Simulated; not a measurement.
# EuCr2As2: non-collinear orders

Aim: rank collinear and non-collinear patterns of moments in one cell of EuCr2As2.

Program: an electronic-structure code. Level of theory: PBEsol with U = 6 eV on Eu f (ortho-atomic projectors), PAW set soft_1 (files made for PBE). Results are calculated unless marked as measured.

Most raw output is cut from this account.

In doubt: warnings of the run leave room for a lower electronic state (step 2), so energies may not be the lowest and differences between runs may mislead.

### Step 1. Set-up

The structure is tetragonal, space group I4/mmm (No. 139). The conventional cell has a = 4.033 Å, b = 4.033 Å, c = 11.916 Å, α = 90.00°, β = 90.00°, γ = 90.00°. Eu has 8 As at 3.27 Å and 8 Cr at 3.60 Å nearest. Cr has 4 As at 2.44 Å and 4 Cr at 2.85 Å and 4 Eu at 3.60 Å nearest. Nearest to As lie 4 Cr at 2.44 Å and 1 As at 3.20 Å and 4 Eu at 3.27 Å. Farther neighbours are not listed.

As a file:

```cif
data_structure
_symmetry_space_group_name_H-M 'P 1'
_symmetry_Int_Tables_number 1
_cell_length_a 4.0334
_cell_length_b 4.0334
_cell_length_c 6.6056
_cell_angle_alpha 107.776
_cell_angle_beta 107.776
_cell_angle_gamma 90.000
_cell_volume 96.93
loop_
_atom_site_label
_atom_site_type_symbol
_atom_site_fract_x
_atom_site_fract_y
_atom_site_fract_z
_atom_site_occupancy
Eu1 Eu 0.00000 0.00000 0.00000 1
Cr2 Cr 0.75000 0.25000 0.50000 1
Cr3 Cr 0.25000 0.75000 0.50000 1
As4 As 0.63423 0.63423 0.26847 1
As5 As 0.36577 0.36577 0.73153 1
```

The cell comes from the Materials Project, a database of computed structures, and the real compound, where it exists, may take another one.

The cell of this run holds 5 atoms, 3 of them with a starting moment; values «a cell» refer to the cell of the run in question.

### Step 2. Starting state

The work starts on two spin channels, which tell the size of the moments.

File input.yaml:

```yaml
crystal:
  lattice:
    - [0.0, -4.033396, 0.0]
    - [4.033396, 0.0, 0.0]
    - [-2.016698, 2.016698, 5.958226]
  atoms:
    - { symbol: Eu, position: [0.0, 0.0, 0.0], spin: 7.0 }
    - { symbol: Cr, position: [0.75, 0.25, 0.5], spin: 2.5 }
    - { symbol: Cr, position: [0.25, 0.75, 0.5], spin: 2.5 }
    - { symbol: As, position: [0.634235, 0.634235, 0.26847] }
    - { symbol: As, position: [0.365765, 0.365765, 0.73153] }
magnetization:
  spin_polarized: true
kpoints:
  mp_grid: { grid: [6, 6, 6] }
hamiltonian:
  xc: pbesol
  hubbard:
    projectors: ortho-atomic
    sites: [{ species: Eu, l: f, u_eff: 6.0 }]
  pseudopotentials: { kind: paw, paw: { folder: soft_1 }, xc_functional: pbe }
scf:
  occupations: { method: fermi_dirac, width: 0.05 }
  max_iter: 120
  convergence: { dr2_threshold: 1.0e-08 }
output:
  write_density: true
  write_potential: true
  elf: true
  volumetric_format: npy
```

Command:

```console
$ dft run input.yaml --threads 2 --pin off --max-ram 5632MiB --backend cpu --events-out ev --progress --plain --runs-dir out
```

Wall time 34 s (2 threads of Arm Neoverse V2, shared host); peak memory 0.64 GiB; 65 s of CPU time.

Spin moment in the atom's sphere by atom:

| atom | spin moment in the atom's sphere (μB) |
| --- | --- |
| Eu1 | 6.95 |
| Cr2 | -1.95 |
| Cr3 | -1.95 |
| As4 | 0.04 |
| As5 | 0.04 |

Tables count atoms from 1; parts of the log count from 0.

The run ends ferrimagnetic, with a net moment of 2.88 μB a cell. The start was parallel, and the run left it.

Spin density in the ac plane of the conventional cell at fractional y = 0.000, with atoms of Eu and Cr and As within 0.2 Å of it.

Ten even steps from '_' (-2 e/Å³) to '@' (13 e/Å³), each cell a mean:
```
##==::..................::++
............................
............................
............................
............................
............______..........
............______..........
............................
............................
............................
............................
............................
............................
............................
............................
............................
............................
............______..........
............______..........
............................
............................
............................
::::......................::
@@++::..................--##
```
Columns run along a (4.0 Å), rows up along c (11.9 Å), edges of the conventional cell, whose origin can differ from the input's. Atoms in or near the plane, at fractional coordinates: Eu at (0.00, 0.00), Cr at (0.50, 0.75), Cr at (0.50, 0.25), As at (0.00, 0.63), As at (0.00, 0.37).

Valence density in the ac plane of the conventional cell at fractional y = 0.000, with atoms of Eu and Cr and As within 0.2 Å of it. It is the smooth field of the valence electrons, not physical close to the nuclei.

Ten steps, logarithmic in the rise over the least value, from '0' (0 e/Å³) to '9' (35 e/Å³), each cell a mean:
```
76420000001356
33210000000123
00000000000000
00000000000000
00001244320000
00012578741000
11112577641111
54211123211235
98421000011269
75210000001246
11100000000111
00000000000000
10000000000000
32110000000112
97311000001258
97321100011258
32211344321123
11113578741111
00002577641000
00000123210000
00000000000000
11000000000011
54310000000234
87521000001357
```
Columns run along a (4.0 Å), rows up along c (11.9 Å), edges of the conventional cell, whose origin can differ from the input's. Atoms in or near the plane, at fractional coordinates: Eu at (0.00, 0.00), Cr at (0.50, 0.75), Cr at (0.50, 0.25), As at (0.00, 0.63), As at (0.00, 0.37).

ELF in the ac plane of the conventional cell at fractional y = 0.000, with atoms of Eu and Cr and As within 0.2 Å of it. It is the smooth field of the valence electrons, not physical close to the nuclei.

Ten even steps from '_' (0.05) to '@' (0.84), each cell a mean:
```
==**%%**::__________==##%%++
####++::____....____..--**##
....____....::::....______..
............................
::::::....::====--::....::::
==--::..::**@@@@%%==....--==
****++::::++%%%%##==::==++**
--++****--::::--::::==****==
__..++##**==::..::++####==__
--==**####==::::--++####**--
######**==::..__..--++######
====--::..__________..----==
++++++--::..______..--==++++
**######**--....::==**######
..--**####++::::--**####==::
__::++##++--....::==####==..
++****++::--====--::--****++
++++==::::**@@@@%%==::--++++
----::..::++%%%%##==....::--
::::::......::--::......::::
____....................____
----..____....::..____..::--
%%%%##==____________::++##%%
..++%%##::__________==%%##--
```
Columns run along a (4.0 Å), rows up along c (11.9 Å), edges of the conventional cell, whose origin can differ from the input's. Atoms in or near the plane, at fractional coordinates: Eu at (0.00, 0.00), Cr at (0.50, 0.75), Cr at (0.50, 0.25), As at (0.00, 0.63), As at (0.00, 0.37).

### Step 3. Denser mesh

Levels at the Fermi energy are partly filled, so moments and energy differences can hang on the k-mesh, and the state is solved again on a denser one.

input.yaml, the sections that differ from step 2:

```yaml
crystal:
  lattice:
    - [0.0, -4.033396, 0.0]
    - [4.033396, 0.0, 0.0]
    - [-2.016698, 2.016698, 5.958226]
  atoms:
    - { symbol: Eu, position: [0.0, 0.0, 0.0], spin: 6.95 }
    - { symbol: Cr, position: [0.75, 0.25, 0.5], spin: -1.95 }
    - { symbol: Cr, position: [0.25, 0.75, 0.5], spin: -1.95 }
    - { symbol: As, position: [0.634235, 0.634235, 0.26847] }
    - { symbol: As, position: [0.365765, 0.365765, 0.73153] }
kpoints:
  mp_grid: { grid: [10, 10, 10] }
basis:
  ecutwfc: 420.0
checkpoint:
  read: start
  write: ck
  compress: false
  write_wavefunctions: false
  write_every: 100000
# magnetization, hamiltonian, scf: as in step 2
# output: removed
```

Command:

```console
$ dft run input.yaml --threads 4 --pin off --max-ram 11264MiB --backend cpu --events-out ev --progress --plain --runs-dir out
```

Wall time 14 s (4 threads); peak memory 1.1 GiB.

Spin moment in the atom's sphere by atom:

| atom | spin moment in the atom's sphere (μB) |
| --- | --- |
| Eu1 | 6.95 |
| Cr2 | -1.96 |
| Cr3 | -1.96 |
| As4 | 0.04 |
| As5 | 0.04 |

The run ends ferrimagnetic, with a net moment of 2.86 μB a cell, against 2.88 μB on the first mesh.

Signs and angles in the names of the patterns follow the order of the magnetic atoms in the input, which need not be their order in space.

In the spinor runs that follow the search for lower states is off.

### Step 4. Start: ferro

The parallel pattern comes first.

input.yaml, the sections that differ from step 3:

```yaml
crystal:
  lattice:
    - [0.0, -4.033396, 0.0]
    - [4.033396, 0.0, 0.0]
    - [-2.016698, 2.016698, 5.958226]
  atoms:
    - { symbol: Eu, position: [0.0, 0.0, 0.0], spin: 6.95, spin_axis: [0.0, 0.0, 1.0] }
    - { symbol: Cr, position: [0.75, 0.25, 0.5], spin: 1.96, spin_axis: [0.0, 0.0, 1.0] }
    - { symbol: Cr, position: [0.25, 0.75, 0.5], spin: 1.96, spin_axis: [0.0, 0.0, 1.0] }
    - { symbol: As, position: [0.634235, 0.634235, 0.26847] }
    - { symbol: As, position: [0.365765, 0.365765, 0.73153] }
scf:
  occupations: { method: fermi_dirac, width: 0.05 }
  max_iter: 120
  convergence: { dr2_threshold: 1.0e-08 }
  lower_state_search: "off"
magnetization:
  noncollinear: true
# kpoints, hamiltonian, basis: as in step 3
# checkpoint: removed
```

Command:

```console
$ dft run input.yaml --threads 2 --pin off --max-ram 5632MiB --backend cpu --events-out ev --progress --plain --runs-dir out
```

Wall time 2.6 min (2 threads); peak memory 1.7 GiB.

It ends ferromagnetic; the largest site carries 6.93 μB.

Spin moment in the atom's sphere by atom:

| atom | x (μB) | y (μB) | z (μB) | size |
| --- | --- | --- | --- | --- |
| Eu1 | 0.00 | 0.00 | 6.93 | 6.93 |
| Cr2 | 0.00 | 0.00 | 2.01 | 2.01 |
| Cr3 | 0.00 | 0.00 | 2.01 | 2.01 |
| As4 | 0.00 | 0.00 | -0.08 | 0.08 |
| As5 | 0.00 | 0.00 | -0.08 | 0.08 |

### Step 5. Start: random 1

Random directions favour no pattern, so the moments can find one that was not thought of.

input.yaml, the sections that differ from step 4:

```yaml
crystal:
  lattice:
    - [0.0, -4.033396, 0.0]
    - [4.033396, 0.0, 0.0]
    - [-2.016698, 2.016698, 5.958226]
  atoms:
    - { symbol: Eu, position: [0.0, 0.0, 0.0], spin: 6.95, spin_axis: [-0.271415, 0.499587, -0.822646] }
    - { symbol: Cr, position: [0.75, 0.25, 0.5], spin: 1.96, spin_axis: [0.90046, 0.124961, -0.416601] }
    - { symbol: Cr, position: [0.25, 0.75, 0.5], spin: 1.96, spin_axis: [0.221699, -0.916305, 0.333518] }
    - { symbol: As, position: [0.634235, 0.634235, 0.26847] }
    - { symbol: As, position: [0.365765, 0.365765, 0.73153] }
output:
  write_density: true
  write_potential: true
  elf: true
  volumetric_format: npy
# kpoints, hamiltonian, scf, basis, magnetization: as in step 4
```

Command:

```console
$ dft run input.yaml --threads 4 --pin off --max-ram 11264MiB --backend cpu --events-out ev --progress --plain --runs-dir out
```

Elapsed: 43 min, on 4 threads; peak memory 11 GiB.

The run was cut off at the time left to it in the session, and no result is taken from it.

### Step 6. Start: collinear +--

input.yaml, the sections that differ from step 5:

```yaml
crystal:
  lattice:
    - [0.0, -4.033396, 0.0]
    - [4.033396, 0.0, 0.0]
    - [-2.016698, 2.016698, 5.958226]
  atoms:
    - { symbol: Eu, position: [0.0, 0.0, 0.0], spin: 6.95, spin_axis: [0.0, 0.0, 1.0] }
    - { symbol: Cr, position: [0.75, 0.25, 0.5], spin: 1.96, spin_axis: [0.0, 0.0, -1.0] }
    - { symbol: Cr, position: [0.25, 0.75, 0.5], spin: 1.96, spin_axis: [0.0, 0.0, -1.0] }
    - { symbol: As, position: [0.634235, 0.634235, 0.26847] }
    - { symbol: As, position: [0.365765, 0.365765, 0.73153] }
# kpoints, hamiltonian, scf, basis, magnetization: as in step 5
# output: removed
```

Wall time 66 s (4 threads); peak memory 1.8 GiB; 4.4 min of CPU time.

It ends ferrimagnetic; the largest site carries 6.95 μB.

Spin moment in the atom's sphere by atom:

| atom | x (μB) | y (μB) | z (μB) | size |
| --- | --- | --- | --- | --- |
| Eu1 | 0.00 | 0.00 | 6.95 | 6.95 |
| Cr2 | 0.00 | 0.00 | -1.96 | 1.96 |
| Cr3 | 0.00 | 0.00 | -1.96 | 1.96 |
| As4 | 0.00 | 0.00 | 0.04 | 0.04 |
| As5 | 0.00 | 0.00 | 0.04 | 0.04 |

### Step 7. Start: random 2

input.yaml, the sections that differ from step 6:

```yaml
crystal:
  lattice:
    - [0.0, -4.033396, 0.0]
    - [4.033396, 0.0, 0.0]
    - [-2.016698, 2.016698, 5.958226]
  atoms:
    - { symbol: Eu, position: [0.0, 0.0, 0.0], spin: 6.95, spin_axis: [-0.671098, -0.564068, 0.481097] }
    - { symbol: Cr, position: [0.75, 0.25, 0.5], spin: 1.96, spin_axis: [-0.015454, 0.641034, -0.767357] }
    - { symbol: Cr, position: [0.25, 0.75, 0.5], spin: 1.96, spin_axis: [-0.01083, 0.966435, -0.256682] }
    - { symbol: As, position: [0.634235, 0.634235, 0.26847] }
    - { symbol: As, position: [0.365765, 0.365765, 0.73153] }
# kpoints, hamiltonian, scf, basis, magnetization: as in step 6
```

Elapsed: 42 min, on 4 threads; peak memory 11 GiB.

The run was cut off at the time left to it in the session, and no result is taken from it.

### Step 8. Side runs that gave no result

| changed | outcome |
| --- | --- |
| none (memory cap of the command) | refused or stopped by the program |

[Logs and program files are shortened in this print: banners, set-up blocks, solver, clock and traceback lines can be left out without a mark of their own.]

[Logs are printed without paths, hosts, clocks, repeated set-up lines and the standing remarks that a program may print on its own settings, such as how far it seeks lower states.]

[Hosts, paths, dates, database ids (printed as entryN), source tags and the programs' standing remarks are cut or masked in the printed files.]
